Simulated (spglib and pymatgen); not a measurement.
Simulated powder pattern, Fe Kα, λ = 1.93735 Å (kinematic, ideal powder, no thermal factors, no anomalous dispersion; the 14 strongest lines at most, above 1 %, up to 2θ = 90°):

```csv
2θ (°),I/Imax (%)
36.68,100
37.54,79
38.48,78
39.10,22
39.59,21
39.63,30
39.73,28
41.12,24
41.44,28
41.91,58
43.50,61
44.92,28
44.94,61
67.36,36
```

### Question
Which structure gives this pattern?
A) SnO2, Pbcn (No. 60), a = 4.7351 Å, b = 5.7509 Å, c = 5.2471 Å, α = β = γ = 90.00°
B) Yb2Ni17, P6₃/mmc (No. 194), a = b = 8.2184 Å, c = 7.9649 Å, α = β = 90.00°, γ = 120.00°
C) Yb5Sn4, Pnma (No. 62), a = 7.9739 Å, b = 16.4275 Å, c = 8.4204 Å, α = β = γ = 90.00°
D) SnO, Cmce (No. 64), a = 5.4738 Å, b = 5.4756 Å, c = 10.2220 Å, α = β = γ = 90.00°

### Answer
C, Yb5Sn4, Pnma (No. 62), a = 7.9739 Å, b = 16.4275 Å, c = 8.4204 Å, α = β = γ = 90.00°

Other candidates: SnO, DFT-relaxed, Materials Project mp-545820; SnO2, DFT-relaxed, Materials Project mp-12978; Yb2Ni17, DFT-relaxed, Materials Project mp-1199108.

The structure is the DFT-relaxed one (GGA, GGA+U or r2SCAN) of Materials Project entry mp-1201196. (spglib and pymatgen; tolerance 0.01 Å.)
